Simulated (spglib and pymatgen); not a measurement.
```
CELL_PARAMETERS angstrom
     -4.97382     4.97382     1.50368
      4.97382    -4.97382     1.50368
      4.97382     4.97382    -1.50368
ATOMIC_POSITIONS crystal
  K  0.50000 0.50000 0.00000
  Cr 0.83539 0.34812 0.18351
  Cr 0.16461 0.65188 0.81649
  Cr 0.65188 0.83539 0.48727
  Cr 0.34812 0.16461 0.51273
  O  0.79774 0.15464 0.95238
  O  0.20226 0.84536 0.04762
  O  0.84536 0.79774 0.64310
  O  0.15464 0.20226 0.35690
  O  0.83730 0.53971 0.37701
  O  0.16270 0.46029 0.62299
  O  0.46029 0.83730 0.29759
  O  0.53971 0.16270 0.70241
```

Question: Give it as an XYZ file.

Answer: 
```xyz
13
Lattice="-4.9738 4.9738 1.5037 4.9738 -4.9738 1.5037 4.9738 4.9738 -1.5037" Properties=species:S:1:pos:R:3 pbc="T T T"
K      0.0000     0.0000     1.5037
Cr    -1.5108     3.3363     1.5037
Cr     6.4847     1.6375     0.0000
Cr     3.3363     1.5108     1.5037
Cr     1.6375     3.4630     0.0000
O      1.5383     7.9356     0.0000
O      3.4355    -2.9618     1.5037
O      2.9618     3.4355     1.5037
O      2.0120     1.5383     0.0000
O      0.3950     3.3553     1.5037
O      4.5788     1.6185     0.0000
O      3.3553    -0.3950     1.5037
O      1.6185     5.3688     0.0000
```

The structure is the DFT-relaxed one (GGA, GGA+U or r2SCAN) of Materials Project entry mp-18881. Worked out with spglib and pymatgen to 0.01 Å.
